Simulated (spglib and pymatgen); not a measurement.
**K$_{3}$CaPCO$_{7}$: one structure**

Space group P2₁/m (No. 11); a = 5.7570 Å, b = 7.2839 Å, c = 9.9097 Å, α = 90.00°, β = 91.36°, γ = 90.00°

```csv
atom,site,symmetry,x,y,z
K,2e,m,0.2380,0.2500,0.9169
K,4f,1,0.2562,0.5062,0.2608
Ca,2e,m,0.7786,0.2500,0.3664
P,2e,m,0.2938,0.2500,0.5822
C,2e,m,0.7395,0.2500,0.0743
O,2e,m,0.2728,0.7500,0.0568
O,2e,m,0.9414,0.2500,0.1375
O,2e,m,0.5508,0.2500,0.1452
O,4f,1,0.2333,0.0753,0.6660
O,2e,m,0.5604,0.2500,0.5555
O,2e,m,0.1571,0.2500,0.4446
```

Q: Compute the powder pattern for Mo Kα radiation (λ = 0.71073 Å).

A: Simulated powder pattern, Mo Kα, λ = 0.71073 Å (kinematic, ideal powder, no thermal factors, no anomalous dispersion; the 30 strongest lines at most, above 1 %, up to 2θ = 45°):

```
2θ (°)  I/Imax (%)             hkl
------  ----------  --------------
4.11            26           (001)
11.20           42           (020)
12.11           17        (-1 1 2)
13.84           58        (-1 2 1)
13.91          100           (022)
13.94           75           (121)
14.11           40        (-1 0 3)
14.19           85           (200)
14.40           51           (103)
15.18           10        (-1 1 3)
17.52           19           (212)
18.63          9.8        (-2 0 3)
19.08           11           (203)
19.78           31        (-2 2 2)
19.98           38           (024)
20.06           20           (222)
21.42           11           (015)
21.71          8.9        (-1 0 5)
22.03           21  (105)+(-1 3 3)
22.51           34           (040)
23.72           14           (232)
24.44          9.9        (-3 2 1)
24.82           14           (224)
25.00          9.5  (303)+(-1 4 2)
26.66           15  (-1 4 3)+(116)
26.70           16           (240)
26.77          8.3           (035)
26.82           14           (143)
28.60          8.9           (400)
32.25          8.2           (127)
```

The structure is the DFT-relaxed one (GGA, GGA+U or r2SCAN) of Materials Project entry mp-756968. Analysis: spglib and pymatgen, 0.01 Å.
